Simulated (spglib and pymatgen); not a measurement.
Space group P-3 (No. 147); a = b = 5.719 Å, c = 7.910 Å, α = β = 90.00°, γ = 120.00°

| atom | site | symmetry | x | y | z |
|---|---|---|---|---|---|
| Rb | 1b | -3.. | 0.0000 | 0.0000 | 0.5000 |
| Fe | 1a | -3.. | 0.0000 | 0.0000 | 0.0000 |
| Mo | 2d | 3.. | 0.6667 | 0.3333 | 0.2197 |
| O | 2d | 3.. | 0.6667 | 0.3333 | 0.4411 |
| O | 6g | 1 | 0.3228 | 0.2100 | 0.1508 |

Q: Generate every atomic position in the conventional cell.

A: 12 atoms, in fractional coordinates:

```json
[
 {"atom": "Rb", "x": "0.0000", "y": "0.0000", "z": "0.5000"},
 {"atom": "Fe", "x": "0.0000", "y": "0.0000", "z": "0.0000"},
 {"atom": "Mo", "x": "0.3333", "y": "0.6667", "z": "0.7803"},
 {"atom": "Mo", "x": "0.6667", "y": "0.3333", "z": "0.2197"},
 {"atom": "O", "x": "0.3333", "y": "0.6667", "z": "0.5589"},
 {"atom": "O", "x": "0.6667", "y": "0.3333", "z": "0.4411"},
 {"atom": "O", "x": "0.1128", "y": "0.3228", "z": "0.8492"},
 {"atom": "O", "x": "0.2100", "y": "0.8872", "z": "0.8492"},
 {"atom": "O", "x": "0.3228", "y": "0.2100", "z": "0.1508"},
 {"atom": "O", "x": "0.6772", "y": "0.7900", "z": "0.8492"},
 {"atom": "O", "x": "0.7900", "y": "0.1128", "z": "0.1508"},
 {"atom": "O", "x": "0.8872", "y": "0.6772", "z": "0.1508"}
]
```

Structure: Materials Project mp-563010, relaxed with DFT. (spglib and pymatgen; tolerance 0.01 Å.)
